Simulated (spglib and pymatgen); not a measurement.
# CdAs in Pbca

Space group Pbca (No. 61); a = 6.034 Å, b = 7.873 Å, c = 8.093 Å, α = 90.00°, β = 90.00°, γ = 90.00°

```json
[
 {"atom": "Cd", "site": "8c", "symmetry": "1", "x": "0.4534", "y": "0.3700", "z": "0.3620"},
 {"atom": "As", "site": "8c", "symmetry": "1", "x": "0.1325", "y": "0.0651", "z": "0.0954"}
]
```

Question: What layers does a cut along (100) meet, and what is the surface unit cell?

Answer: Surface mesh 7.873 Å × 8.093 Å, angle 90.0°, area 63.72 Å². The stacking repeats (up to a lateral shift) every 6.034 Å. Layers (atoms within 0.1 Å grouped), per mesh:

```tsv
layer	height (Å)	atoms	gap to next (Å)
1	0.00	As2	0.52
2	0.52	Cd2	0.56
3	1.08	Cd2	0.52
4	1.60	As2	1.42
5	3.02	As2	0.52
6	3.54	Cd2	0.56
7	4.10	Cd2	0.52
8	4.62	As2	1.42
```

Structure: Materials Project mp-7373, relaxed with DFT. Analysis: spglib and pymatgen, 0.01 Å.
